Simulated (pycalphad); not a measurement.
Source of the numbers: pycalphad with the COST 507 light-alloy database (1999); pressure 1 atm. These are 1990s assessments: newer ones move some temperatures and phases. Kinetics are ignored, which matters at the lower temperatures.

### Question
How does the equilibrium phase assembly of Mo-39.5Ti (at.%) change on cooling from 3100 K to 500 K?

### Answer
```tsv
T (K)	phases above	phases below
2574.1	liquid	bcc + liquid
2436.6	bcc + liquid	bcc
540.6	bcc	bcc + hcp
```
Changes were sought between steps of 50 K, so a narrower field can be missed.
